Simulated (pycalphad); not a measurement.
Computed with pycalphad from the COST 507 light-alloy database (1999), at 1 atm. No gas phase is included, though pure Mg would boil below 1650 K. These are 1990s assessments: newer ones move some temperatures and phases. Kinetics are ignored, which matters at the lower temperatures.

Question: How does the equilibrium phase assembly of Al-0.34Mn-4.96Mg (at.%) change on cooling from 1650 K to 370 K?

Answer: 
| T (K) | phases above | phases below |
|---|---|---|
| 909.6 | liquid | fcc + liquid |
| 884.5 | fcc + liquid | AL6MN + fcc + liquid |
| 858.9 | AL6MN + fcc + liquid | AL6MN + fcc |
| 512.0 | AL6MN + fcc | AL6MN + ALMG_BETA + fcc |
| 441 ± 1 | AL6MN + ALMG_BETA + fcc | AL12MN + ALMG_BETA + fcc |
Changes were sought between steps of 40 K, so a narrower field can be missed.

Database names, with the compositions (at.%) that they take in these runs: AL6MN: Al 86 Mn 14; ALMG_BETA: Al 61 Mg 39; AL12MN: Al 92 Mn 8.
